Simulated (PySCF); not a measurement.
Ligands exchanged one at a time, Ga N(CH3)2-I. Gas-phase values, no solvent. One relaxed conformer stands for each flexible species; it need not be the lowest. Strings in code marks are SMILES.

The numbers are results of PySCF with PBE-D3(BJ)/def2-TZVP // PBE0-D3(BJ)/def2-SVP, not measurements. All candidates: neutral, multiplicity 1. Excitations are Tamm–Dancoff values on a coarser integration grid. The basis has no diffuse functions, so Rydberg states are missing or too high.

```
Quantity                Value
-------------------  --------
T1 excitation (TDA)   2.99 eV
LUMO                 -2.41 eV
S1 excitation (TDA)   3.27 eV
```

Say which member has these values.
A) `C[N](C)[Ga]([I])[N](C)C` (C–N–Ga–I torsion -16°, I–Ga–N–C torsion 161°)
B) `[I][Ga]([I])[I]`
C) `C[N](C)[Ga]([N](C)C)[N](C)C`
D) `C[N](C)[Ga]([I])[I]` (C–N–Ga–I torsion 0°)

D, `C[N](C)[Ga]([I])[I]` (C–N–Ga–I torsion 0°). The others give `C[N](C)[Ga]([N](C)C)[N](C)C`: 3.89 eV, -0.50 eV, 4.10 eV; `[I][Ga]([I])[I]`: 3.20 eV, -3.31 eV, 3.48 eV; `C[N](C)[Ga]([I])[N](C)C` (C–N–Ga–I torsion -16°, I–Ga–N–C torsion 161°): 3.32 eV, -1.41 eV, 3.59 eV
